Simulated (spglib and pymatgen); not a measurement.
# Sr$_{2}$Fe$_{2}$Se$_{2}$OF$_{2}$ in I4/mmm

Space group I4/mmm (No. 139); a = b = 4.1646 Å, c = 18.9152 Å, α = β = γ = 90.00°

```csv
atom,site,symmetry,x,y,z
Sr,4e,4mm,0.0000,0.0000,0.1755
Fe,4c,mmm.,0.0000,0.5000,0.0000
Se,4e,4mm,0.0000,0.0000,0.4024
O,2a,4/mmm,0.0000,0.0000,0.0000
F,4d,-4m2,0.0000,0.5000,0.2500
```

In the conventional cell, repeated periodically, the F atom at (0.0000, 0.5000, 0.2500) of the first cell is replaced by Sc; no atom relaxes.

### Question
Give the symmetry of the changed crystal and its independent sites.

### Answer
Tetragonal, point group -42m (order 8, from 16), Pearson symbol tP18. Sites in one of the equivalent settings:

Space group P-4m2 (No. 115); a = b = 4.165 Å, c = 18.915 Å, α = β = γ = 90.00°

```
atom  site  symmetry       x       y       z
----  ----  --------  ------  ------  ------
Sr      2g      2mm.  0.0000  0.5000  0.0745
Fe      2f      2mm.  0.5000  0.5000  0.2500
Fe      2e      2mm.  0.0000  0.0000  0.2500
Se      2g      2mm.  0.5000  0.0000  0.1524
O       2g      2mm.  0.0000  0.5000  0.2500
F       1a      -4m2  0.0000  0.0000  0.0000
Sc      1b      -4m2  0.5000  0.5000  0.0000
Sr      2g      2mm.  0.0000  0.5000  0.4255
Se      2g      2mm.  0.5000  0.0000  0.3476
F       1c      -4m2  0.5000  0.5000  0.5000
F       1d      -4m2  0.0000  0.0000  0.5000
```

The structure is the DFT-relaxed one (GGA, GGA+U or r2SCAN) of Materials Project entry mp-550944. Worked out with spglib and pymatgen to 0.01 Å.
